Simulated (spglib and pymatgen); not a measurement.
Pr(CrB3)2 in Immm

```cif
data_B12Cr4Pr2
_chemical_formula_sum 'Pr2 Cr4 B12'
_space_group_name_H-M_alt 'Immm'
_space_group_IT_number 71
_space_group_name_Hall '-I 2 2'
_cell_length_a 3.11196
_cell_length_b 6.59334
_cell_length_c 8.35995
_cell_angle_alpha 90.000
_cell_angle_beta 90.000
_cell_angle_gamma 90.000
loop_
_atom_site_label
_atom_site_type_symbol
_atom_site_symmetry_multiplicity
_atom_site_Wyckoff_symbol
_atom_site_fract_x
_atom_site_fract_y
_atom_site_fract_z
_atom_site_occupancy
Pr1 Pr 2 d 0.00000 0.50000 0.00000 1
Cr1 Cr 4 i 0.00000 0.00000 0.15388 1
B1 B 4 h 0.50000 0.13838 0.00000 1
B2 B 8 l 0.00000 0.26519 0.30223 1
```

Q: Decompose the zone-centre vibrations into irreducible representations and say which are IR or Raman active.

A: Point group mmm, 9 atoms in the primitive cell, 27 modes. Γ = 4Ag + 2B1g + 2B2g + 4B3g + Au + 5B1u + 5B2u + 4B3u. Acoustic: B1u + B2u + B3u. IR active: 4B1u + 4B2u + 3B3u. Raman active: 4Ag + 2B1g + 2B2g + 4B3g. Silent: Au. (Labels as in phonopy's character tables, standard setting.)

The structure is the DFT-relaxed one (GGA, GGA+U or r2SCAN) of Materials Project entry mp-1095025. Worked out with spglib and pymatgen to 0.01 Å.
